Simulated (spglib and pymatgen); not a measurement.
Film: Nd3Pt4, R-3, hexagonal axes (No. 148), a = b = 13.6646 Å, c = 5.8017 Å, α = β = 90.00°, γ = 120.00°.

Substrate: TiO2, P4₂/mnm (No. 136), a = b = 4.5998 Å, c = 2.9592 Å, α = β = γ = 90.00°; face (100).

Task: Find a small coincidence cell for low-index faces of Nd3Pt4 on TiO2 (100), and its misfit.

Result: One answer among several that fit: lattice matching after Zur and McGill, cells up to 250 Å², about 3 % in length and 1 % in angle, strain as put on the film; geometry alone, chemistry at the interface ignored.

| film face | film meshes | substrate meshes | area (Å²) | side 1 (Å) | side 2 (Å) | angle (°) | strain 1 (%) | strain 2 (%) |
|---|---|---|---|---|---|---|---|---|
| (001) | none | – | – | – | – | – | – | – |
| (100) | 1 | 6 | 81.7 | 5.92 | 13.80 | 90.0 | +2.0 | +1.0 |
| (110) | 3 | 10 | 136.1 | 5.92 | 23.00 | 90.0 | +2.0 | -2.8 |
| (012) | none | – | – | – | – | – | – | – |

TiO2: Coordinates from mp-2657 of the Materials Project (computed, not measured).

The structure is the DFT-relaxed one (GGA, GGA+U or r2SCAN) of Materials Project entry mp-1103688. By spglib and pymatgen, symprec 0.01 Å.
